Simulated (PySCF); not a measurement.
Gas-phase reaction: 3 SnO + 6 OH = 3 Sn(OH)2 + O3

Computed with PySCF (xtb for GFN2) and rigid-rotor harmonic-oscillator thermochemistry at 1 bar. † marks an energy on the PBE0/def2-TZVP geometry and frequencies; other levels use their own. MP2 and CCSD(T) freeze the core. Open shells (unrestricted): OH (multiplicity 2); the rest are closed-shell singlets. GFN2 has no spin-polarisation term. Spin-orbit splitting is ignored; it lowers the true energy and changes the entropy of OH. Sn: scalar-relativistic def2 core potential, no spin-orbit coupling. Sn(OH)2: computed as isolated molecules; such fragments, hydroxides, amides, oligomers or adducts are transient or little studied in the gas. MP2 isn't extrapolated to the basis-set limit. CCSD(T) isn't extrapolated to the basis-set limit. Strong static correlation: O3. Warning, large T1 diagnostic: O3, SnO (CCSD(T)/def2-SVP†).

| level | ΔH°(298 K), kJ |
|---|---|
| CCSD(T)/def2-SVP† | -1142 |
| GFN2-xTB | (withheld) |
| HF/def2-TZVP† | -634 |
| MP2/def2-TZVPP† | -1340 |
| PBE0/def2-QZVP† | (withheld) |
| PBE0/def2-TZVP | (withheld) |
| LDA/def2-TZVP† | (withheld) |
| ωB97X-V/def2-TZVP† | -1333 |

### Question
Fill in the missing entries.

### Answer

- GFN2-xTB, ΔH°(298 K), kJ: -2015
- PBE0/def2-QZVP†, ΔH°(298 K), kJ: -1294
- PBE0/def2-TZVP, ΔH°(298 K), kJ: -1295
- LDA/def2-TZVP†, ΔH°(298 K), kJ: -1786
